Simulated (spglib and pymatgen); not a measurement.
```yaml
crystal:
  lattice:
    - [-4.92424, 4.92424, 2.48183]
    - [4.92424, -4.92424, 2.48183]
    - [4.92424, 4.92424, -2.48183]
  atoms:
    - { symbol: Ge, position: [0.75000, 0.75000, 0.00000] }
    - { symbol: Ge, position: [0.25000, 0.25000, 0.00000] }
    - { symbol: Ge, position: [0.16799, 0.33201, 0.50000] }
    - { symbol: Ge, position: [0.83201, 0.66799, 0.50000] }
    - { symbol: Ge, position: [0.33201, 0.83201, 0.16402] }
    - { symbol: Ge, position: [0.66799, 0.16799, 0.83598] }
    - { symbol: Mo, position: [0.77024, 0.92272, 0.69296] }
    - { symbol: Mo, position: [0.22976, 0.07728, 0.30704] }
    - { symbol: Mo, position: [0.92272, 0.22976, 0.15248] }
    - { symbol: Mo, position: [0.07728, 0.77024, 0.84752] }
    - { symbol: Mo, position: [0.72976, 0.42272, 0.15248] }
    - { symbol: Mo, position: [0.27024, 0.57728, 0.84752] }
    - { symbol: Mo, position: [0.57728, 0.72976, 0.30704] }
    - { symbol: Mo, position: [0.42272, 0.27024, 0.69296] }
    - { symbol: Mo, position: [0.75000, 0.25000, 0.50000] }
    - { symbol: Mo, position: [0.25000, 0.75000, 0.50000] }
```

### Question
Compute the reciprocal basis b1, b2, b3 (a_i·b_j = 2π δ_ij).

### Answer
rows in 1/Å:
```
0.0000  0.6380  1.2658
0.6380  0.0000  1.2658
0.6380  0.6380  0.0000
```

Zone volume 1.030 Å⁻³.

### Question
Reduce the Γ-centred 8×8×8 Monkhorst–Pack mesh by symmetry and time reversal: how many points are left?

### Answer
59 of 512.

The structure is the DFT-relaxed one (GGA, GGA+U or r2SCAN) of Materials Project entry mp-17094. Worked out with spglib and pymatgen to 0.01 Å.
